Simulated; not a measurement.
# BaAlPb (built on the sites of a database entry of BaAlGe): following an unstable mode

Which phase does BaAlPb (built on the sites of a database entry of BaAlGe) fall into along its unstable mode, and how much energy does it gain?

Main program and level: unnamed code; DFT PBEsol, scalar-relativistic, plane waves, PAW.

The structure was built from a prototype and need not be the compound's stable phase.

## (1) The starting structure

The structure is hexagonal, space group P-6m2 (No. 187). Conventional cell: a = 4.722 Å, b = 4.722 Å, c = 5.046 Å, α = 90.00°, β = 90.00°, γ = 120.00°. Nearest to Ba lie 6 Pb at 3.71 Å and 6 Al at 3.71 Å. Nearest to Al lie 3 Pb at 2.73 Å and 6 Ba at 3.71 Å. Nearest to Pb lie 3 Al at 2.73 Å and 6 Ba at 3.71 Å. Farther neighbours are not listed.

## (2) The dispersion

The cell comes from relaxations at this level that are not shown. Stability and thermal properties need the whole zone. Linear response on a 2×2×2 q mesh gives force constants as far as a supercell of that size would.

Contents of input.yaml:

```yaml
crystal:
  lattice:
    - [4.7220077794, -3.0509e-06, 0.0]
    - [-2.3610012475, 4.0893802192, 0.0]
    - [0.0, 0.0, 5.0455707787]
  atoms:
    - { symbol: Ba, position: [0.0, 0.0, 0.0] }
    - { symbol: Al, position: [0.6666666667, 0.3333333333, 0.5] }
    - { symbol: Pb, position: [0.3333333333, 0.6666666667, 0.5] }
kpoints:
  mp_grid: { grid: [10, 10, 8] }
hamiltonian:
  xc: pbesol
scf:
  occupations: { method: methfessel_paxton, width: 0.15 }
output:
  eigenvalues: true
phonons:
  method: dfpt
  qmesh: [2, 2, 2]
  temperatures: { t_max: 1000, t_step: 50 }
  qpath:
    path:
      - [[0.0, 0.0, 0.0], [0.5, 0.0, 0.0], [0.33333333, 0.33333333, 0.0], [0.0, 0.0, 0.0], [0.0, 0.0, 0.5], [0.5, 0.0, 0.5], [0.33333333, 0.33333333, 0.5], [0.0, 0.0, 0.5]]
      - [[0.5, 0.0, 0.5], [0.5, 0.0, 0.0]]
      - [[0.33333333, 0.33333333, 0.5], [0.33333333, 0.33333333, 0.0]]
    npoints: 10
```

Launch:

```
$ dft run input.yaml --threads 8 --pin off --max-ram 14336MiB --backend cpu --events-out ev --progress --plain --runs-dir out
```

Numbers of over 12 decimals in the logs are rounded to 6 here.

The program printed:

```text
Engine: dft, x86_64-unknown-linux-gnu
Pseudopotentials: kind: paw
Pseudopotential: Ba, paw, valence charge 10, recommended cutoff 420 eV (normal), Ba.paw
Pseudopotential: Al, paw, valence charge 3, recommended cutoff 420 eV (normal), Al.paw
Pseudopotential: Pb, paw, valence charge 14, recommended cutoff 420 eV (normal), Pb.paw
Functional definition: PBEsol
  exchange = pbesol_x
  correlation = pbesol_c
Crystal: 3 atoms, lattice volume = 97.430 Å³
Basis set: ecut = 420 eV, 1907 PW (Γ), exchange–correlation on 64×64×72 points (8 copies of the dense FFT grid, shifted against one another)
Bands: 18, of which v1, the nominal top of the filled ones, is band 14 counted from 1 (13 counted from 0)
Symmetry: 12 space group operations
k-points: 70 of 800 (time reversal used)
Non-local potential: Ba, projectors of the file, l = 0: 3, l = 1: 2, l = 2: 2, l = 3: 2
Non-local potential: Al, projectors of the file, l = 0: 2, l = 1: 2, l = 2: 1
Non-local potential: Pb, projectors of the file, l = 0: 2, l = 1: 2, l = 2: 2, l = 3: 2
PAW form: soft (Blöchl's): semilocal exchange-correlation on the pseudo side does not see the compensation charge
PAW frozen core: Ba, regenerated for the run's functional, and the local potential with it (the file was generated under x = pbe(κ = 0.804, μ = 0.219515), c = pbe(β = 0.066725))
PAW frozen core: Al, regenerated for the run's functional, and the local potential with it (the file was generated under x = pbe(κ = 0.804, μ = 0.219515), c = pbe(β = 0.066725))
PAW frozen core: Pb, regenerated for the run's functional, and the local potential with it (the file was generated under x = pbe(κ = 0.804, μ = 0.219515), c = pbe(β = 0.066725))
PAW one-centre angular grid: Ba, 194 points (default); XC on 64 Gauss nodes
PAW one-centre angular grid: Al, 110 points (default); XC on 64 Gauss nodes
PAW one-centre angular grid: Pb, 590 points (default); XC on 64 Gauss nodes
Initial density: superposition of atomic densities (neutral atoms: chi_scale 0, normalization atom), corrected by the library's trained network
Initial wavefunctions: pseudopotential atomic-orbital guess
Functional: x = pbesol(κ = 0.804, μ = 0.123457), c = pbesol(β = 0.046)
SCF iter   1: F=—  HF=-18143.117084 eV  |F-HF|=—  |Δ(HF+E_count)|=         —  Δρ=2.96e-3  dr2=2.91e-2  ethr=1.77e-3  ⟨swp⟩=7.5  Hψ=7677  notcnv=0
preconditioner: auto → Kerker (q_TF=auto, 2.203 Å⁻¹)  [metal: Δε(μ)=0.013 eV  Ē_g=13.550 eV  σ=0.150 eV  W_gap=0.07  n_scr=20 (ndim 8)  ℏωp=18.8 eV  f_vac=0.000  D(μ)=1.62/eV (n_scr^D=8)]
SCF iter   2: F=—  HF=-18143.110624 eV  |F-HF|=—  |Δ(HF+E_count)|=   6.46e-3  S|Δr|=    0.00e0  Δρ=2.14e-3  dr2=1.63e-2  ethr=1.08e-4  ⟨swp⟩=1.0  Hψ=1822  notcnv=0
SCF iter   3: F=—  HF=-18143.106163 eV  |F-HF|=—  |Δ(HF+E_count)|=   4.46e-3  S|Δr|=    0.00e0  Δρ=7.71e-4  dr2=8.61e-4  ethr=6.04e-5  ⟨swp⟩=2.2  Hψ=1696  notcnv=0
SCF iter   4: F=—  HF=-18143.105938 eV  |F-HF|=—  |Δ(HF+E_count)|=   2.26e-4  S|Δr|=    0.00e0  Δρ=2.08e-4  dr2=1.18e-4  ethr=3.19e-6  ⟨swp⟩=2.3  Hψ=1983  notcnv=0
SCF iter   5: F=—  HF=-18143.105922 eV  |F-HF|=—  |Δ(HF+E_count)|=   1.58e-5  S|Δr|=    0.00e0  Δρ=8.18e-5  dr2=1.35e-5  ethr=4.38e-7  ⟨swp⟩=2.0  Hψ=1501  notcnv=0
SCF iter   6: F=—  HF=-18143.105924 eV  |F-HF|=—  |Δ(HF+E_count)|=   2.60e-6  S|Δr|=    0.00e0  Δρ=1.40e-5  dr2=4.86e-7  ethr=5.02e-8  ⟨swp⟩=2.8  Hψ=2215  notcnv=0
SCF iter   7: F=—  HF=-18143.105923 eV  |F-HF|=—  |Δ(HF+E_count)|=   1.01e-6  S|Δr|=    0.00e0  Δρ=9.64e-6  dr2=1.12e-7  ethr=1.80e-9  ⟨swp⟩=2.0  Hψ=2051  notcnv=0
SCF iter   8: F=—  HF=-18143.105923 eV  |F-HF|=—  |Δ(HF+E_count)|=   2.62e-8  S|Δr|=    0.00e0  Δρ=2.13e-6  dr2=8.77e-9  ethr=4.14e-10  ⟨swp⟩=2.4  Hψ=2050  notcnv=0
SCF iter   9: F=—  HF=-18143.105923 eV  |F-HF|=—  |Δ(HF+E_count)|=   2.18e-9  S|Δr|=    0.00e0  Δρ=4.16e-7  dr2=2.77e-10  ethr=3.25e-11  ⟨swp⟩=2.1  Hψ=2132  notcnv=0
SCF iter  10: F=-18143.105923 eV  HF=-18143.105923 eV  |F-HF|=7.28e-12  |Δ(HF+E_count)|=  3.27e-11  S|Δr|=    0.00e0  Δρ=9.42e-8  dr2=9.52e-12  ethr=1.00e-12  ⟨swp⟩=5.3  Hψ=7452  notcnv=0
SCF 1 converged in 10 iterations: F = -18143.105923 eV  dr2 = 9.52e-12
  greatest PAW one-centre occupation: 0.976 electrons in one spin orbital (limit 2), on the Pb atom at site 2 (counted from 0), in its partial waves of l = 2
phonons: the bands overlap, so this run is a metal and interpolates without the dipole-dipole term. If the crystal is really an insulator or semiconductor, its LO-TO splitting is missing
NSCF: frozen V_eff on 70 k-points
NSCF: frozen V_eff on 260 k-points
DFPT response loops at q = (0, 0, 0) (fractional): preconditioner auto → Kerker (q_TF=auto, 2.203 Å⁻¹) (partly filled bands, converged f_vac=0.000); β = 1.00, the filter's whole step (`scf.mixing.beta` (0.50) is not read by the response loops under this deck's `scf.mixing.preconditioner`; to damp them name `kerker` or `kerker_dos`, under which they read `scf.mixing.beta`, and type it under 1.00, their step now; both keys bind the ground state too); Broyden in place of MSR1
NSCF: frozen V_eff on 520 k-points
DFPT response loops at q = (0, 0, -0.5) (fractional): mixed as the last ones told, above
NSCF: frozen V_eff on 520 k-points
DFPT response loops at q = (0, -0.5, 0) (fractional): mixed as the last ones told, above
NSCF: frozen V_eff on 520 k-points
DFPT response loops at q = (0, -0.5, -0.5) (fractional): mixed as the last ones told, above
SCF converged after 10 iterations
Stability not checked: this state was not tested for a lower state beside it, because cold or Methfessel-Paxton smearing, or corrected tetrahedra, fill the levels in a way that the test cannot read (fill_not_monotonic; see scf.lower_state_search)
Free energy (F): -18143.105923 eV
Harris-Foulkes:  -18143.105923 eV  (|F-HF|=7.28e-12)
Internal energy: -18143.105809 eV  (E = F + TS)
E sigma→0 (E₀):  -18143.105895 eV
Entropy (-TS):   -0.000114 eV (-0.038 meV/atom)
Fermi energy:    8.304434 eV
--- Per-component energies (eV) ---
  E_band       = -113.675651
  E_kinetic    = 482.778743
  E_local      = -1629.155219  (includes V_loc(G=0)·N_el)
  E_nonlocal   = 420.418221
  E_hartree    = 645.755193
  E_xc         = -423.754936
  E_vxc        = -295.930316  (∫ρ·V_xc dr)
  E_paw        = -15855.062301  (= ΣΔE_a)
  E_vpaw       = -383.297423  (= ΣTr[D̂ρ^β])
  E_aug_tail   = 0.000044  (compensation charges beyond the density's cutoff)
  E_ewald      = -1784.318243
  E_core_change = 0.232689  (= ΣΔE_core)
  E_smearing   = -0.000114  (= −TS)
  E_closure    = 0.000000  (closes the sum)
  Σ components = -18143.105923   (vs F -18143.105923, Δ=0.00e0)
--- Band table (eV; the first three rows and the last of 70) ---
  k-point 0: bands = [... 10 lower, 7.0941, 7.1669, 7.1669, 7.3260, 8.4819, 10.8623, 10.8623, 11.6204]
  k-point 1: bands = [... 10 lower, 6.5872, 7.2181, 7.2181, 7.3508, 8.9682, 10.3651, 10.3651, 11.7748]
  k-point 2: bands = [... 10 lower, 5.7918, 7.3534, 7.3534, 7.4684, 9.7702, 9.8164, 9.8164, 11.1485]
  k-point 69: bands = [... 10 lower, 2.7921, 5.6363, 7.1808, 7.7992, 10.6548, 11.2612, 11.9521, 12.4151]
--- Phonons (Γ-DFPT): 6 representative perturbations + reference (Σ response iterations 18) ---
  ASR residual: 5.549e-5 → 0.000e0 eV/Å²; symmetrization residual: 4.665e-6 eV/Å²
  ASR residual per site (eV/Å²): 1.78e-5 1.09e-5 5.55e-5
  Γ frequencies (cm⁻¹): -71.11 0.00 0.00 0.00 84.96 84.96 99.92 277.00 277.00
--- Phonons (arbitrary-q DFPT): 4 irreducible q on the 2×2×2 mesh ---
  q = [0.0000, 0.0000, 0.0000] (star 1, of the zone-centre solve; hermiticity 1.26e-6, symmetrization 1.42e-7): -71.11 -0.00 0.00 0.00 84.96 84.96 99.92 277.00 277.00
  q = [0.0000, 0.0000, -0.5000] (star 1, 6 solved perturbations in 990 linear systems a pass and spin channel, the states on 260 of 800 k-point pairs; hermiticity 1.47e-6, symmetrization 4.39e-7): -88.38 51.19 51.19 62.33 73.31 73.31 89.26 275.99 275.99
  q = [0.0000, -0.5000, 0.0000] (star 3, 9 solved perturbations in 2025 linear systems a pass and spin channel, the states on 260 of 800 k-point pairs; hermiticity 4.90e-6, symmetrization 2.30e-6): -60.03 47.29 49.79 70.96 74.72 86.20 98.14 269.02 269.41
  q = [0.0000, -0.5000, -0.5000] (star 3, 9 solved perturbations in 2025 linear systems a pass and spin channel, the states on 260 of 800 k-point pairs; hermiticity 5.29e-6, symmetrization 1.58e-6): -93.69 28.24 53.46 70.74 75.58 81.14 100.98 264.86 269.71
  sum rule: each row above includes the acoustic sum rule's correction from the zone centre's row sums; it moved no ω² by more than (0.33 cm⁻¹)²
  mesh force constants: q→R imaginary residual 1.60e-17; ASR residual 5.549e-5 → 0.000e0 eV/Å²; symmetrization residual 7.105e-15 eV/Å²
  interpolated dispersion: 93 rows × 9 modes
  density of states and harmonic sums: on the 16×16×12 q-mesh, interpolated from the force constants of a 2×2×2 supercell (no non-analytic term)
  largest difference from the sums on the solved wave vectors: F 1.04e-1 eV, S 1.36e-4 and C_V 3.23e-5 eV/K
  zero-point energy: 0.058710 eV/cell   skipped modes (ω ≤ 0): 213, of them read as no rigid motion or as one in doubt: 210 (1.000e0 modes/cell left out, lowest -94.24 cm⁻¹)   left out of the sums: 1.11e-1 of the cell's modes: C_V's classical limit lies that fraction below 3 k_B per atom; for a crystal, a wire or a layer, F and S can be off by more, and a phonons.interpolated_qmesh denser along its periods is the remedy for the sampling
```

It took 67 s on 8 threads of Intel Xeon 6975P-C (Granite Rapids), shared host; peak memory 1.6 GiB; 8.2 min of CPU time.

This step gave:

| Item | Value |
| --- | --- |
| volume per atom | 32.48 Å³ |
| gap on the k-mesh | 0 eV |
| sum-rule residual before enforcement | 5.55e-5 eV/Å² |
| lowest frequency on the path | -94.28 cm⁻¹ |
| point group | -6m2 |
| highest frequency on the path or at a solved wavevector | 277 cm⁻¹ |
| highest optical mode at the zone centre (no LO-TO term) | 277 cm⁻¹ |
| lowest optical zone-centre mode | -71.11 cm⁻¹ |
| lowest mode on the q mesh (acoustic modes at Γ apart) | -93.69 cm⁻¹ |

Frequencies (cm⁻¹) solved at each irreducible wavevector; negative means imaginary. Frequencies by wavevector, by row:

```tsv
q in reciprocal lattice units	star	mode 1	mode 2	mode 3	mode 4	mode 5	mode 6	mode 7	mode 8	mode 9
0 0 0	1	-71.1	0	0	0	85	85	99.9	277	277
0 0 -0.5	1	-88.4	51.2	51.2	62.3	73.3	73.3	89.3	276	276
0 -0.5 0	3	-60	47.3	49.8	71	74.7	86.2	98.1	269	269.4
0 -0.5 -0.5	3	-93.7	28.2	53.5	70.7	75.6	81.1	101	264.9	269.7
```

Interpolated from a 2×2×2 q mesh. The phonon branches at the labelled points (cm⁻¹):

```tsv
point	branch 1	branch 2	branch 3	branch 4	branch 5	branch 6	branch 7	branch 8	branch 9
Γ	-71	0	0	0	85	85	100	277	277
halfway	-67	32	34	62	80	83	95	273	274
M	-60	47	50	71	75	86	98	269	269
halfway	-54	42	56	71	74	86	99	265	272
K	-46	34	63	70	73	85	101	263	272
halfway	-65	34	40	67	79	84	93	271	274
Γ	-71	0	0	0	85	85	100	277	277
halfway	-80	33	33	41	81	81	96	276	276
A	-88	51	51	62	73	73	89	276	276
halfway	-91	46	52	64	72	78	96	270	273
L	-94	28	54	71	76	81	101	265	270
halfway	-94	26	58	72	78	80	99	262	271
H	-94	22	61	75	77	83	96	260	272
halfway	-92	42	54	66	72	79	97	268	273
A	-88	51	51	62	73	73	89	276	276
jump to L	-94	28	54	71	76	81	101	265	270
halfway	-78	36	52	73	76	81	100	267	270
M	-60	47	50	71	75	86	98	269	269
jump to H	-94	22	61	75	77	83	96	260	272
halfway	-74	28	62	73	75	84	98	262	272
K	-46	34	63	70	73	85	101	263	272
```

The phonon branches as a text plot (rows in cm⁻¹):

```
    269 |********************************************************
    254 |                                   ***             **
    238 |
    223 |
    207 |
    192 |
    176 |
    161 |
    145 |
    130 |
    115 |
     99 |************** *********   ***************   ***********
     84 |********************************************************
     68 |   *************        ********************************
     53 |  *  *****  *** *      ************* **************
     37 |   ***   *********   ***     **       ***    ****    ***
     22 | **             *** **         *******             **
      6 |**                ***
     -9 |
    -25 |
    -40 |           *
    -56 |     ****** ***                                  **   **
    -71 |*****          *******                         **    *
    -87 |                      *************************    **
         Γ      M   K       Γ     A      L   H      A|L   M|H   K
```

Symmetry leaves 4 wavevectors to solve. The lowest mode among them, the acoustic zeros apart, lies at q = (0, -0.5, -0.5) and is imaginary, 93.7i cm⁻¹, so the energy falls along it.

## (3) The mode frozen in, largest atomic shift 0 Å

The mode followed lies at q = (0, -0.5, -0.5) with frequency 93.7i cm⁻¹, the softest among the wavevectors solved. At small amplitude the distorted cell has space group no. 44 by a symmetry search on the positions. The undistorted cell that holds it gives the zero of energy on the same k mesh.

System of this step: BaAlPb (built on the sites of a database entry of BaAlGe). The structure is hexagonal, space group P-6m2 (No. 187). Conventional cell: a = 4.722 Å, b = 4.722 Å, c = 5.046 Å, α = 90.00°, β = 90.00°, γ = 120.00°. Nearest to Ba lie 6 Al at 3.71 Å and 6 Pb at 3.71 Å. Nearest to Al lie 3 Pb at 2.73 Å and 6 Ba at 3.71 Å. Pb has 3 Al at 2.73 Å and 6 Ba at 3.71 Å nearest. Farther neighbours are not listed.

Contents of input.yaml:

```yaml
crystal:
  lattice:
    - [-4.7220077794, 3.0509e-06, 0.0]
    - [-2.3610065318, -4.0893771683, -5.0455707787]
    - [-2.3610065318, -4.0893771683, 5.0455707787]
  atoms:
    - { symbol: Ba, position: [0.0, 0.0, 0.0] }
    - { symbol: Ba, position: [0.0, 0.5, 0.5] }
    - { symbol: Al, position: [0.6666666667, 0.0833333333, 0.5833333333] }
    - { symbol: Al, position: [0.6666666667, 0.5833333333, 0.0833333333] }
    - { symbol: Pb, position: [0.3333333333, 0.9166666667, 0.4166666667] }
    - { symbol: Pb, position: [0.3333333333, 0.4166666667, 0.9166666667] }
kpoints:
  mp_grid: { grid: [8, 8, 8] }
hamiltonian:
  xc: pbesol
scf:
  occupations: { method: methfessel_paxton, width: 0.15 }
output:
  forces: true
  stress: true
  eigenvalues: true
```

The program printed:

```text
[...]
Crystal: 6 atoms, lattice volume = 194.861 Å³
Basis set: ecut = 420 eV, 3811 PW (Γ), exchange–correlation on 64×96×96 points (8 copies of the dense FFT grid, shifted against one another)
Bands: 33, of which v1, the nominal top of the filled ones, is band 27 counted from 1 (26 counted from 0)
Symmetry: 8 space group operations
[...]
k-points: 95 of 512 (time reversal used)
[...]
k-point 0: bands = [... 23 lower, 7.0994, 7.1729, 7.1733, 7.3288, 7.6244, 8.4796, 9.0933, 10.8680, ... 2 higher]
  k-point 1: bands = [... 23 lower, 6.8228, 7.1227, 7.1558, 7.7433, 7.9391, 8.6896, 9.0079, 10.5432, ... 2 higher]
  k-point 2: bands = [... 23 lower, 6.6064, 6.7761, 7.0852, 8.0075, 8.5229, 8.9071, 9.1210, 10.4096, ... 2 higher]
  k-point 94: bands = [... 23 lower, 6.2380, 7.2046, 7.2046, 7.9021, 7.9021, 8.4671, 8.4671, 11.7815, ... 2 higher]
[key lines of the parts left out:]
SCF converged after 7 iterations
Free energy (F): -36286.220929 eV
Fermi energy:    8.297986 eV
P = ⅓ Tr σ = 0.0957 GPa (0.957 kbar)
```

The job ended after 3.8 s (8 threads; peak memory 0.94 GiB; 28 s of CPU time).

This step gave:

```yaml
pressure: 0.09566 GPa
energy_from_the_undistorted_cell: 0 meV/atom
```

The run ends at a pressure of 0.10 GPa, with forces up to 0.0062 eV/Å.

## (4) The mode frozen in, largest atomic shift 0.45 Å

The atoms are moved along the unstable eigenvector, the largest shift by 0.45 Å, with the cell fixed.

input.yaml, the sections that differ from step 3:

```yaml
crystal:
  lattice:
    - [-4.7220077794, 3.0509e-06, 0.0]
    - [-2.3610065318, -4.0893771683, -5.0455707787]
    - [-2.3610065318, -4.0893771683, 5.0455707787]
  atoms:
    - { symbol: Ba, position: [-0.0019703703, 0.0019703703, 0.0019703703] }
    - { symbol: Ba, position: [0.0019703703, 0.4980296297, 0.4980296297] }
    - { symbol: Al, position: [0.6666666667, 0.0387397661, 0.6279269006] }
    - { symbol: Al, position: [0.6666666667, 0.6279269006, 0.0387397661] }
    - { symbol: Pb, position: [0.3333333333, 0.91968641, 0.4136469234] }
    - { symbol: Pb, position: [0.3333333333, 0.4136469234, 0.91968641] }
# kpoints, hamiltonian, scf, output: as in step 3
```

The program printed:

```text
[...]
Crystal: 6 atoms, lattice volume = 194.861 Å³
Basis set: ecut = 420 eV, 3811 PW (Γ), exchange–correlation on 64×96×96 points (8 copies of the dense FFT grid, shifted against one another)
Bands: 33, of which v1, the nominal top of the filled ones, is band 27 counted from 1 (26 counted from 0)
Symmetry: 4 space group operations
[...]
k-points: 95 of 512 (time reversal used)
[...]
k-point 0: bands = [... 23 lower, 6.6407, 7.2577, 7.4305, 7.5373, 8.1499, 8.5109, 9.2498, 10.8121, ... 2 higher]
  k-point 1: bands = [... 23 lower, 6.8765, 7.2149, 7.2490, 7.3951, 8.5191, 8.6861, 9.1792, 10.5112, ... 2 higher]
  k-point 2: bands = [... 23 lower, 6.7311, 6.8504, 7.2007, 7.6349, 8.7481, 8.9825, 9.3648, 10.3321, ... 2 higher]
  k-point 94: bands = [... 23 lower, 6.3359, 7.2272, 7.3117, 7.3828, 8.1428, 8.4240, 8.8849, 11.5001, ... 2 higher]
[key lines of the parts left out:]
SCF converged after 7 iterations
Free energy (F): -36286.299470 eV
Fermi energy:    8.332776 eV
P = ⅓ Tr σ = -0.0358 GPa (-0.358 kbar)
```

Wall time 3.7 s (8 threads); peak memory 0.94 GiB.

Numbers from this step:

```
pressure                         : -0.03577 GPa
energy from the undistorted cell : -13.17 meV/atom
```

The energy, extrapolated to zero smearing, is -13.17 meV/atom against the undistorted cell.

The run ends at a pressure of -0.04 GPa, with forces up to 0.21 eV/Å.

## (5) Energy along the mode, all amplitudes (two of the runs are shown above)

An imaginary frequency means negative curvature, so the energy should fall and then rise again as anharmonic terms take over.

Numbers from this step:

```yaml
depth_at_the_lowest_point_sampled: 13.17 meV/atom
largest_atomic_shift_at_that_point: 0.45 Å
```

The energy from the parent by largest atomic shift:

```tsv
largest atomic shift (Å)	energy from the parent (meV/atom)
0.000	0
0.040	-0.204
0.080	-0.794
0.140	-2.29
0.220	-5.09
0.320	-9.27
0.450	-13.2
0.600	-10.8
```

Displacement at unit largest shift by atom:

```tsv
atom	x (Å)	y (Å)	z (Å)	size
Ba1	0.00	-0.04	0.00	0.04
Ba2	0.00	0.04	0.00	0.04
Al3	0.00	0.00	1.00	1.00
Al4	0.00	0.00	-1.00	1.00
Pb5	0.00	0.00	-0.07	0.07
Pb6	0.00	0.00	0.07	0.07
```

The lowest of the steps tried is at 0.45 Å, 13.2 meV/atom below the parent; the bottom of the well need not coincide with a step.

[end of part 1 of 2]

[Logs are printed without paths, hosts, clocks, repeated set-up lines and the standing remarks that a program may print on its own settings, such as how far it seeks lower states.]

[Hosts, paths, dates, database ids (printed as entryN), source tags and the programs' standing remarks are cut or masked in the printed files.]
